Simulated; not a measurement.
# Ta3N5 (Cmcm): excitons and absorption by GW and BSE

Aim: the lowest excitons of Ta3N5 (Cmcm), their binding, and the absorption edge.

Calculated with an electronic-structure code; G0W0 and the Bethe-Salpeter equation on r2SCAN, plane waves, PAW.

### 1. Starting point

The structure is orthorhombic, space group Cmcm (No. 63). The conventional cell has a = 3.886 Å, b = 10.212 Å, c = 10.262 Å, α = 90.00°, β = 90.00°, γ = 90.00°. Nearest to Ta lie 6 N at 2.04 to 2.14 Å. Ta has 6 N at 1.96 to 2.24 Å nearest. Nearest to N lie 4 Ta at 2.06 to 2.22 Å. Nearest to N lie 3 Ta at 1.96 to 2.04 Å. N has 4 Ta at 2.03 to 2.24 Å nearest. Farther neighbours and most contacts between anions are not listed.

Structure file:

```xyz
16
Lattice="1.9431 -5.1059 0.0000 1.9431 5.1059 0.0000 0.0000 0.0000 10.2624" Properties=species:S:1:pos:R:3 pbc="T T T"
Ta    1.9431   -3.0932    2.5656
Ta    1.9431    3.0932    7.6968
Ta    1.9431   -3.7319    5.7373
Ta    1.9431    3.7319    0.6061
Ta    1.9431    3.7319    4.5251
Ta    1.9431   -3.7319    9.6563
N     1.9431    2.6879    2.5656
N     1.9431   -2.6879    7.6968
N     1.9431   -4.6258    1.2263
N     1.9431    4.6258    6.3575
N     1.9431    4.6258    9.0361
N     1.9431   -4.6258    3.9049
N     1.9431   -1.9543    0.7572
N     1.9431    1.9543    5.8884
N     1.9431    1.9543    9.5052
N     1.9431   -1.9543    4.3740
```

The cell and positions come from the Crystallography Open Database and are kept as given unless a step says otherwise. Spin-orbit coupling is left out unless a step names it. The default PAW set here is soft_2. Its files were made with PBE.

### 2. The shift of the conduction bands

G0W0 replaces the xc potential by the self-energy, built once from these orbitals. Only a window of levels is corrected, while the sums run over the empty bands that the input names.

This step: G0W0 on r2SCAN, plane waves, PAW.

Input file input.yaml:

```yaml
crystal:
  lattice:
    - [1.9431, -5.1059, 0.0]
    - [1.9431, 5.1059, 0.0]
    - [0.0, 0.0, 10.2624]
  atoms:
    - { symbol: Ta, position: [0.8029, 0.1971, 0.25] }
    - { symbol: Ta, position: [0.1971, 0.8029, 0.75] }
    - { symbol: Ta, position: [0.86545, 0.13455, 0.55906] }
    - { symbol: Ta, position: [0.13455, 0.86545, 0.05906] }
    - { symbol: Ta, position: [0.13455, 0.86545, 0.44094] }
    - { symbol: Ta, position: [0.86545, 0.13455, 0.94094] }
    - { symbol: "N", position: [0.23678, 0.76322, 0.25] }
    - { symbol: "N", position: [0.76322, 0.23678, 0.75] }
    - { symbol: "N", position: [0.95299, 0.04701, 0.11949] }
    - { symbol: "N", position: [0.04701, 0.95299, 0.61949] }
    - { symbol: "N", position: [0.04701, 0.95299, 0.88051] }
    - { symbol: "N", position: [0.95299, 0.04701, 0.38051] }
    - { symbol: "N", position: [0.69138, 0.30862, 0.07378] }
    - { symbol: "N", position: [0.30862, 0.69138, 0.57378] }
    - { symbol: "N", position: [0.30862, 0.69138, 0.92622] }
    - { symbol: "N", position: [0.69138, 0.30862, 0.42622] }
kpoints:
  mp_grid: { grid: [4, 4, 2] }
hamiltonian:
  xc: r2scan
scf:
  occupations: { method: fixed }
gw:
  n_empty_bands: 1024
  ecut_chi: 170.0
  qp_bands: [v4, c4]
  qp_kpoints: band_edges
  screening: { model: contour_deformation }
```

On the command line:

```sh
$ dft run input.yaml --threads 3 --pin off --max-ram 92160MiB --backend cuda --events-out ev --progress --plain --runs-dir out --devices 1 --max-vram 13GiB
```

Numbers of over 12 decimals in the logs are rounded to 6 here.

Log:

```text
GPUs: using 1 of 1 available (devices: 1).
Engine: dft, x86_64-unknown-linux-gnu
Pseudopotentials: kind: paw
Pseudopotential: Ta, paw, valence charge 13, recommended cutoff 500 eV (meta_gga), Ta.paw
Pseudopotential: N, paw, valence charge 5, recommended cutoff 500 eV (meta_gga), N.paw
Functional definition: r2SCAN
  parameter k0 = 0.174
  parameter k1 = 0.065
  parameter a1 = 4.9479
  exchange = r2scan_x(k0 = k0, k1 = k1, a1 = a1)
  correlation = r2scan_c
device memory: the entry about to start is reckoned to put 4.1 GiB on a device that reports 32.7 GiB free (of which the cap on the GPU budget leaves the run 13.0 GiB)
GPU FFT provider: cuFFT
GPU libraries: cuBLAS 13.8.2, cuFFT 12.4.0, cuSOLVER 12.3.4
Crystal: 16 atoms, lattice volume = 203.632 Å³
Basis set: ecut = 500 eV, 5109 PW (Γ), exchange–correlation on 160×160×300 points (64 copies of the dense FFT grid, shifted against one another)
Bands: 80, of which v1, the nominal top of the filled ones, is band 64 counted from 1 (63 counted from 0)
Symmetry: 8 space group operations
Space group: Cmcm (ITA 63), of the structure as read, at distance tolerance 5.9e-5 Å
k-points: 14 of 32
Non-local potential: Ta, projectors of the file, l = 0: 3, l = 1: 2, l = 2: 2, l = 3: 1
Non-local potential: N, projectors of the file, l = 0: 2, l = 1: 2, l = 2: 1
PAW form: soft (Blöchl's): semilocal exchange-correlation on the pseudo side does not see the compensation charge
PAW frozen core: Ta, regenerated for the run's functional (the file was generated under x = pbe(κ = 0.804, μ = 0.219515), c = pbe(β = 0.066725))
[...]
gw.qp_kpoints: band_edges: 13 of 14 stored k-points solved, in 1 pass; an edge of the gap read off the rows below is read off those points alone
    valence top: of the k-points left out ik 7 came nearest to being solved in a further pass, in band 64 (counted from 1, as in the quasiparticle table): it holds the edge there only if its correction is more favourable than any solved in that band by at least 0.860 eV; those differ by 0.066 eV
    conduction bottom: of the k-points left out ik 7 came nearest to being solved in a further pass, in band 65 (counted from 1, as in the quasiparticle table): it holds the edge there only if its correction is more favourable than any solved in that band by at least 1.067 eV; those differ by 0.073 eV
    ik  band        ε_KS         Σx   Σc(E_QP)       V_xc       Z   E_QP_lin       E_QP  E_QP is
     0    61     10.8812   -21.2752     2.7304   -18.3941  0.7543    10.7302    10.7305  root
     0    62     11.1816   -21.6952     2.7602   -18.8222  0.7545    11.0685    11.0688  root
     0    63     11.4232   -22.5613     2.7982   -19.6687  0.7614    11.3286    11.3288  root
     0    64     11.7144   -21.5026     2.3656   -19.0567  0.7606    11.6339    11.6341  root
     0    65     13.5369   -13.2872    -4.7939   -18.3830  0.7843    13.8401    13.8388  root
     0    66     13.8303   -13.7054    -4.6882   -18.7172  0.7810    14.1554    14.1539  root
     0    67     14.2188   -13.5237    -4.7467   -18.6035  0.7808    14.5536    14.5520  root
     0    68     14.5584   -13.2366    -5.2637   -18.8393  0.7727    14.8993    14.8973  root
[...]
13    65     13.6557   -13.4783    -4.6617   -18.4430  0.7819    13.9599    13.9587  root
    13    66     13.6557   -13.4783    -4.6617   -18.4430  0.7819    13.9599    13.9587  root
    13    67     14.7747   -13.2426    -4.6415   -18.2378  0.7774    15.1302    15.1284  root
    13    68     14.7747   -13.2426    -4.6415   -18.2378  0.7774    15.1302    15.1284  root
[key lines of the parts left out:]
SCF converged after 8 iterations
Free energy (F): -63534.352776 eV
Fermi energy:    11.714369 eV
```

Wall time 4.3 min (1 × NVIDIA H100 80GB HBM3 (shared by 6 runs) with 3 threads of AMD EPYC 7R13 (Zen 3), shared host); peak memory 5.1 GiB.

This step gave:

* bands summed: 1088
* RPA ε∞ on this mesh (eigenvalues): 8.950, 9.032, 10.41
* plane waves in the screening matrix: 1023
* q-points in the mesh: 32
* G0W0 gap on the mesh: 1.949 eV
* k of the valence top: 0, 0, 0
* k of the conduction bottom: -0.5, -0.5, 0
* starting gap on the mesh: 1.593 eV
* Z at the valence top: 0.7606
* Z at the conduction bottom: 0.7874
* least direct G0W0 gap on the computed points: 2.174 eV

The gap on the mesh goes from 1.59 eV to 1.95 eV, a correction of +0.36 eV. Between the two edge states, bare exchange in place of the xc potential would open the gap by 7.48 eV, and correlation takes back 7.12 eV.

The least gap on the mesh changes by +0.355 eV and the levels at the start's least direct gap part by 0.375 eV; the latter is taken as a rigid shift (scissors) of the empty bands in the next step.

### 3. The Bethe-Salpeter equation

Optical absorption needs the electron-hole interaction, solved here in a basis of vertical transitions on the mesh. The screening is rebuilt for this mesh, statically, with 330 empty bands and 150 eV, which need not match the G0W0 run that gave the shift.

This step: Bethe-Salpeter equation with static RPA screening on r2SCAN, plane waves, PAW.

Edit input.yaml of step 2 so:

```diff
@@ -23,3 +23,3 @@
 kpoints:
-  mp_grid: { grid: [4, 4, 2] }
+  mp_grid: { grid: [6, 6, 2] }
 hamiltonian:
@@ -29,6 +29,14 @@
 gw:
-  n_empty_bands: 1024
-  ecut_chi: 170.0
-  qp_bands: [v4, c4]
-  qp_kpoints: band_edges
-  screening: { model: contour_deformation }
+  n_empty_bands: 330
+  ecut_chi: 150
+  qp_bands: [v1, c1]
+  qp_kpoints: []
+  bse:
+    transition_bands: [v13, c9]
+    qp_source: scissors
+    spin: both
+    broadening: 0.15
+    e_max: 8
+    de: 0.05
+    n_excitons: 12
+    scissors: 0.375
```

Log:

```text
GPUs: using 1 of 1 available (devices: 1).
[...]
GPU FFT provider: cuFFT
GPU libraries: cuBLAS 13.8.2, cuFFT 12.4.0, cuSOLVER 12.3.4
Crystal: 16 atoms, lattice volume = 203.632 Å³
Basis set: ecut = 500 eV, 5109 PW (Γ), exchange–correlation on 160×160×300 points (64 copies of the dense FFT grid, shifted against one another)
Bands: 80, of which v1, the nominal top of the filled ones, is band 64 counted from 1 (63 counted from 0)
[... 1 set-up line left out ...]
[...]
k-points: 26 of 72
[...]
GPU buffer pool allocated for 120000 grid points (all kernels)
[...]
SCF iter   1: F=—  HF=-63534.163602 eV  |F-HF|=—  |Δ(HF+E_count)|=         —  Δρ=1.29e-2  dr2=3.69e-1  dr2_τ=1.47e0  ethr=1.77e-3  ⟨swp⟩=5.0  Hψ=7341  notcnv=0  defer=344
[...]
SCF iter   8: F=-63534.391494 eV  HF=-63534.391494 eV  |F-HF|=3.02e-9  |Δ(HF+E_count)|=   2.99e-7  Δρ=5.02e-6  dr2=8.33e-8  dr2_τ=1.26e-8  ethr=7.81e-11  ⟨swp⟩=12.3  Hψ=8436  notcnv=0
SCF 1 converged in 8 iterations: F = -63534.391494 eV  dr2 = 8.33e-8
[...]
NSCF: frozen V_eff on 26 k-points
[...]
G₀W₀ screening: q 1/26
[... further progress lines ...]
BSE kernel: spin channel 1/2
BSE solve: spin channel 1/2
BSE kernel: spin channel 2/2
BSE solve: spin channel 2/2
[...]
SCF converged after 8 iterations
Free energy (F): -63534.391494 eV
[...]
Internal energy: -63534.391494 eV  (E = F + TS)
E sigma→0 (E₀):  -63534.391494 eV
Fermi energy:    11.716270 eV
[...]
--- Band table (eV; the first three rows and the last of 26) ---
  k-point 0: bands = [... 60 lower, 10.8794, 11.1770, 11.4183, 11.7103, 13.5383, 13.8314, 14.2204, 14.5597, ... 12 higher]
  k-point 1: bands = [... 60 lower, 10.9684, 10.9684, 11.1615, 11.1615, 13.7070, 13.7070, 14.6004, 14.6004, ... 12 higher]
  k-point 2: bands = [... 60 lower, 10.7904, 11.0233, 11.1313, 11.6085, 14.1060, 14.2551, 14.4122, 14.8203, ... 12 higher]
  k-point 25: bands = [... 60 lower, 10.5031, 10.5031, 11.1009, 11.1009, 13.6562, 13.6562, 14.7746, 14.7746, ... 12 higher]
--- G₀W₀: static screening alone, 72 q-points, 330 empty bands' worth ---
[...]
no quasiparticle row is asked (gw.qp_kpoints: []): no self-energy is formed
--- BSE, the full Hamiltonian: transition bands 52..73 (1-based), QP source scissors Δ = 0.3750 eV, η = 0.1500 eV ---
  direct gap over the transition bands E_g = 2.1841 eV
  independent-particle ε₂ (isotropic): the first peak in photon energy that reaches 0.5 of the largest value on the photon grid stands at 3.7500 eV
  singlet: D = 9252 transitions (at most N_k N_v N_c = 72·14·10), matrices of 171.21 MB by symmetry, their asymmetry as assembled 5.76e-18
    solver: dense (9252 poles)
    ε₂ (isotropic): the first peak in photon energy that reaches 0.5 of the largest value on the photon grid stands at 3.0500 eV
    lowest excitons Ω (binding E_g − Ω): Ω1 = 1.9665 eV (0.2176 eV) Ω2 = 2.0094 eV (0.1747 eV) Ω3 = 2.0386 eV (0.1455 eV)
  triplet (exchange-off; dark — its exciton energies are the physical product): D = 9252 transitions (at most N_k N_v N_c = 72·14·10), matrices of 171.21 MB by symmetry, their asymmetry as assembled 5.99e-18
    solver: dense (9252 poles)
[...]
```

Wall time 4.1 min (1 × NVIDIA H100 80GB HBM3 (shared by 6 runs) with 3 threads); peak memory 4.5 GiB.

Numbers from this step:

| Item | Value |
| --- | --- |
| RPA ε∞ on this mesh (eigenvalues) | 8.918, 8.982, 9.304 |
| lowest singlet exciton | 1.966 eV |
| binding of the lowest state below the direct gap | 0.2176 eV |
| first strong exciton (over a fiftieth of the strongest listed) | 1.966 eV |
| direct gap of the transition levels | 2.184 eV |
| transitions in the window | 9252 |
| lowest triplet exciton | 1.960 eV |
| triplet binding | 0.2241 eV |

The binding is 1.2 times the screened Coulomb term of one mesh cell (0.18 eV), so it is not shown settled.

The lowest singlet stands at 1.966 eV, 0.218 eV under the least direct gap on its mesh.

Singlet. Lines of the exciton spectrum (strongest = 100):

```csv
position (eV),label,"weight, relative"
1.966,binding 0.218 eV,100
2.009,binding 0.175 eV,0.0
2.039,binding 0.145 eV,4.4
2.068,binding 0.116 eV,0.0
2.081,binding 0.103 eV,1.0
2.142,binding 0.042 eV,3.5
2.303,0.119 eV above the gap,11
2.314,0.130 eV above the gap,11
2.315,0.131 eV above the gap,0.0
2.335,0.151 eV above the gap,0.0
2.383,0.199 eV above the gap,0.0
2.399,0.215 eV above the gap,1.5
```

Labels count from the least direct gap. A state built on deeper or higher bands can be bound though it lies near or above that gap.

The ε₂ has structure finer than the step of the table below, so its rows give means over 0.25 eV, whole bins alone (the curve runs from 0 to 8 eV). Peaks (eV: height): BSE xx 1.950: 8.05, 3.550: 8.52, 4.300: 9.45; BSE yy 3.050: 13.6; BSE zz 3.500: 10.7; no interaction, no local fields xx 2.200: 6.51, 3.800: 8.39, 4.850: 9.49; no interaction, no local fields yy 3.700: 12.9, 4.600: 12.3.

Lorentzian half-width 0.15 eV; transition window only. Limits: finite bands, cutoff and mesh; no spin-orbit coupling; exciton not shown settled in the k mesh. The ε₂ by photon energy; means over each step:

```csv
photon energy (eV),BSE xx,BSE yy,BSE zz,"no interaction, no local fields xx","no interaction, no local fields yy","no interaction, no local fields zz"
0.25,0.0462,0.0289,0.0287,0.0308,0.0213,0.0213
0.50,0.0990,0.0597,0.0596,0.0648,0.0437,0.0439
0.75,0.168,0.0949,0.0955,0.106,0.0685,0.0693
1.00,0.274,0.138,0.141,0.163,0.0973,0.0997
1.25,0.473,0.193,0.202,0.253,0.133,0.139
1.50,0.979,0.270,0.298,0.423,0.178,0.192
1.75,3.16,0.388,0.473,0.868,0.241,0.275
2.00,6.83,0.588,0.931,2.83,0.333,0.427
2.25,3.23,1.01,2.43,5.42,0.487,0.833
2.50,3.59,2.28,4.10,2.53,0.798,1.88
2.75,5.57,5.87,5.22,2.99,1.72,3.55
3.00,5.09,11.7,5.63,4.73,3.57,4.68
3.25,6.36,11.6,7.66,4.39,7.50,4.85
3.50,8.20,12.0,10.5,5.81,10.3,6.73
3.75,7.55,10.9,10.3,8.10,12.3,8.67
4.00,7.49,9.70,9.50,7.62,11.5,9.33
4.25,9.02,9.92,9.58,7.18,10.8,9.72
4.50,8.87,9.06,9.44,8.73,11.6,9.79
4.75,8.15,6.60,9.23,9.19,11.4,9.67
5.00,6.24,5.36,7.91,8.66,9.45,9.96
5.25,5.09,4.16,5.93,7.64,7.44,9.36
5.50,3.72,3.53,4.95,6.34,5.70,7.72
5.75,2.84,3.02,3.83,4.82,4.68,6.60
6.00,2.30,2.38,2.64,3.83,3.87,5.30
6.25,1.59,1.69,1.88,3.00,3.04,3.75
6.50,1.20,1.36,1.41,2.18,2.18,2.51
6.75,0.796,1.15,0.881,1.56,1.77,1.81
7.00,0.508,0.963,0.554,1.02,1.28,0.998
7.25,0.295,0.609,0.380,0.595,0.835,0.643
7.50,0.192,0.329,0.239,0.335,0.485,0.402
7.75,0.143,0.244,0.172,0.226,0.293,0.264
```

### 4. Results

```json
{"direct gap of the transition levels": "2.184 eV", "lowest singlet exciton": "1.966 eV (not shown settled in the k mesh)", "binding of the lowest state below the direct gap": "0.218 eV (not shown settled in the k mesh)", "first strong exciton (over a fiftieth of the strongest listed)": "1.966 eV (not shown settled in the k mesh)", "lowest triplet exciton": "1.960 eV (not shown settled in the k mesh)", "BSE settings": "6×6×2 mesh, bands v13 to c9, scissors 0.375 eV, screening to 150 eV, broadening 0.15 eV", "known limits": "not at the basis limit; no spin-orbit coupling"}
```

What this shows: The lowest singlet lies at 1.966 eV, 0.218 eV below the direct gap of 2.184 eV and is bright. The lowest triplet lies 6 meV below the lowest singlet; electron-hole exchange lifts the singlet. Averaged over the axes and within the window, the tallest peak of ε₂ lies at 4.5 eV without the electron-hole interaction and at 3.5 eV with it (not always the same feature), and its height goes from 10 to 10; the share of the area under ε₂ that lies below the direct gap goes from 2 % (broadening alone) to 5 %. One cell of this mesh carries a screened Coulomb term of about 0.18 eV (Madelung constant of a cube times e² over ε∞ and the supercell's size, a rough estimate for this lattice), and the binding is 1.2 times that, so this mesh alone does not show it settled. A rigid shift treats all transitions alike. In the G0W0 table the openings from the upper filled bands to the empty bands at the same k run from +0.36 to +0.58 eV (median +0.48), where the shift is +0.38 eV, so peaks stand off by such differences. Screening is static and electronic alone, with no phonons, and the spectrum holds only transitions inside the band window. The many-body steps are scalar-relativistic: spin-orbit coupling is not in them.

[Paths, hosts, dates, memory and timing lines, banners, echoed tables and standing remarks are left out of the program output.]

[Logs are printed without paths, hosts, clocks, repeated set-up lines and the standing remarks that a program may print on its own settings, such as how far it seeks lower states.]

[Runs of the session that timed out or met a known fault of the program may be left out.]

[Cells called generated may have been cut or substituted from an entry of the Crystallography Open Database or the Materials Project.]

[Hosts, paths, dates, database ids (printed as entryN), source tags and the programs' standing remarks are cut or masked in the printed files.]
